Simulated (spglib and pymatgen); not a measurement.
## GdGeRu in Pnma

Space group Pnma (No. 62); a = 7.1307 Å, b = 4.4569 Å, c = 7.1568 Å, α = β = γ = 90.00°

```json
[
 {"atom": "Gd", "site": "4c", "symmetry": ".m.", "x": "0.0203", "y": "0.2500", "z": "0.3109"},
 {"atom": "Ge", "site": "4c", "symmetry": ".m.", "x": "0.1978", "y": "0.2500", "z": "0.8926"},
 {"atom": "Ru", "site": "4c", "symmetry": ".m.", "x": "0.1512", "y": "0.7500", "z": "0.0646"}
]
```

Question: What layers does a cut along (011) meet, and what is the surface unit cell?

Answer: Surface mesh 7.131 Å × 8.431 Å, angle 90.0°, area 60.12 Å². The stacking repeats (up to a lateral shift) every 3.783 Å. Layers (atoms within 0.1 Å grouped), per mesh:

```tsv
layer	height (Å)	atoms	gap to next (Å)
1	0.00	Ge2	0.16
2	0.16	Ru2	0.96
3	1.12	Gd2	0.46
4	1.58	Gd2	0.96
5	2.54	Ru2	0.16
6	2.70	Ge2	1.08
```

Structure: Materials Project mp-19714, relaxed with DFT. (spglib and pymatgen; tolerance 0.01 Å.)
